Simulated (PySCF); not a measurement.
Gas-phase reaction: 4 InF + NO₂ ⇌ 2 In₂O + 2 F₂ + N

Method: PySCF energies plus ideal-gas RRHO corrections (1 bar). † marks an energy on the PBE0/def2-TZVP geometry and frequencies; other levels use their own. CCSD(T) freezes the core. Open shells (unrestricted): NO₂ (multiplicity 2), N (multiplicity 4); the rest are closed-shell singlets. In: scalar-relativistic def2 core potential, no spin-orbit coupling. CCSD(T) isn't extrapolated to the basis-set limit; its ΔH°(298 K) is 1135.9 kJ in def2-SVP and 1164.9 kJ in def2-TZVPP. The harmonic model lacks anharmonicity and excited electronic states, which grow with temperature; levels with a mode under 35 cm⁻¹ are left out. Soft modes under 120 cm⁻¹ make the harmonic entropy rough for In₂O. Warning, large T1 diagnostic: In₂O (CCSD(T)/def2-TZVPP†).

| level | ΔE electronic, kJ | ΔH°(298 K), kJ | ΔS°(298 K), J/K | ΔG°(1400 K), kJ |
|---|---|---|---|---|
| BLYP/def2-TZVP† | 1292 | 1287 | -18 | 1292 |
| CCSD(T)/def2-TZVPP† | 1169 | 1165 | -18 | 1170 |
| HF/def2-TZVP† | 1068 | 1063 | -18 | 1068 |
| PBE/def2-TZVP† | 1305 | 1300 | -18 | 1305 |
| PBE0/def2-SVP† | 1253 | 1248 | -18 | 1253 |
| PBE0/def2-TZVP | 1272 | 1268 | -18 | 1272 |
| r2SCAN/def2-TZVP† | 1261 | 1257 | -18 | 1261 |
ΔH° is lowest at HF/def2-TZVP† and highest at PBE/def2-TZVP†. No reference value is set beside these.
